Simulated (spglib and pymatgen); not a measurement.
Space group Cmcm (No. 63); a = 3.7703 Å, b = 11.0626 Å, c = 6.9575 Å, α = β = γ = 90.00°

```csv
atom,site,symmetry,x,y,z
La,4c,m2m,0.0000,0.5433,0.2500
Co,8f,m..,0.0000,0.1637,0.5527
As,4c,m2m,0.0000,0.2698,0.2500
N,4a,2/m..,0.0000,0.0000,0.0000
```

Question: Generate every atomic position in the conventional cell.

Answer: 20 atoms, in fractional coordinates:

| atom | x | y | z |
|---|---|---|---|
| La | 0.0000 | 0.4567 | 0.7500 |
| La | 0.0000 | 0.5433 | 0.2500 |
| La | 0.5000 | 0.0433 | 0.2500 |
| La | 0.5000 | 0.9567 | 0.7500 |
| Co | 0.0000 | 0.1637 | 0.5527 |
| Co | 0.0000 | 0.1637 | 0.9473 |
| Co | 0.0000 | 0.8363 | 0.0527 |
| Co | 0.0000 | 0.8363 | 0.4473 |
| Co | 0.5000 | 0.3363 | 0.0527 |
| Co | 0.5000 | 0.3363 | 0.4473 |
| Co | 0.5000 | 0.6637 | 0.5527 |
| Co | 0.5000 | 0.6637 | 0.9473 |
| As | 0.0000 | 0.2698 | 0.2500 |
| As | 0.0000 | 0.7302 | 0.7500 |
| As | 0.5000 | 0.2302 | 0.7500 |
| As | 0.5000 | 0.7698 | 0.2500 |
| N | 0.0000 | 0.0000 | 0.0000 |
| N | 0.0000 | 0.0000 | 0.5000 |
| N | 0.5000 | 0.5000 | 0.0000 |
| N | 0.5000 | 0.5000 | 0.5000 |

The structure is the DFT-relaxed one (GGA, GGA+U or r2SCAN) of Materials Project entry mp-1078291. (spglib and pymatgen; tolerance 0.01 Å.)
